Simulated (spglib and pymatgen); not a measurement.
Bi₂S₃: one structure

This cell was written in a non-standard basis with a shifted origin.

```yaml
crystal:
  lattice:
    - [-11.59359, 3.99779, 0.00000]
    - [0.00000, -3.99779, 0.00000]
    - [11.59359, 0.00000, 11.16062]
  atoms:
    - { symbol: Bi, position: [0.96476, 0.98253, 0.02512] }
    - { symbol: Bi, position: [0.27770, 0.79547, 0.52512] }
    - { symbol: Bi, position: [0.03004, 0.04781, 0.59040] }
    - { symbol: Bi, position: [0.80998, 0.32775, 0.73142] }
    - { symbol: Bi, position: [0.84508, 0.86285, 0.23142] }
    - { symbol: Bi, position: [0.34298, 0.86075, 0.09040] }
    - { symbol: Bi, position: [0.49776, 0.51553, 0.38410] }
    - { symbol: Bi, position: [0.46266, 0.98043, 0.88410] }
    - { symbol: S, position: [0.75189, 0.26966, 0.86642] }
    - { symbol: S, position: [0.71902, 0.23679, 0.50131] }
    - { symbol: S, position: [0.47582, 0.49359, 0.00131] }
    - { symbol: S, position: [0.58872, 0.60649, 0.61421] }
    - { symbol: S, position: [0.13457, 0.65234, 0.74910] }
    - { symbol: S, position: [0.17317, 0.19094, 0.36642] }
    - { symbol: S, position: [0.23441, 0.75218, 0.18651] }
    - { symbol: S, position: [0.33083, 0.34860, 0.68651] }
    - { symbol: S, position: [0.55585, 0.57362, 0.24910] }
    - { symbol: S, position: [0.07333, 0.09110, 0.92901] }
    - { symbol: S, position: [0.97691, 0.49468, 0.42901] }
    - { symbol: S, position: [0.83192, 0.34969, 0.11421] }
```

Problem. Find the space group, the conventional cell and the occupied Wyckoff positions.

Solution. Orthorhombic, point group mmm, Pearson symbol oP20; the primitive cell holds 20 atoms. Sites, in one of the equivalent choices of origin:

Space group Pnma (No. 62); a = 11.5936 Å, b = 3.9978 Å, c = 11.1606 Å, α = 90.00°, β = 90.00°, γ = 90.00°

| atom | site | symmetry | x | y | z |
|---|---|---|---|---|---|
| Bi | 4c | .m. | 0.0175 | 0.2500 | 0.3263 |
| Bi | 4c | .m. | 0.1565 | 0.7500 | 0.0326 |
| S | 4c | .m. | 0.0482 | 0.2500 | 0.8713 |
| S | 4c | .m. | 0.1216 | 0.7500 | 0.4435 |
| S | 4c | .m. | 0.2106 | 0.2500 | 0.1913 |

The structure is the DFT-relaxed one (GGA, GGA+U or r2SCAN) of Materials Project entry mp-22856. (spglib and pymatgen; tolerance 0.01 Å.)
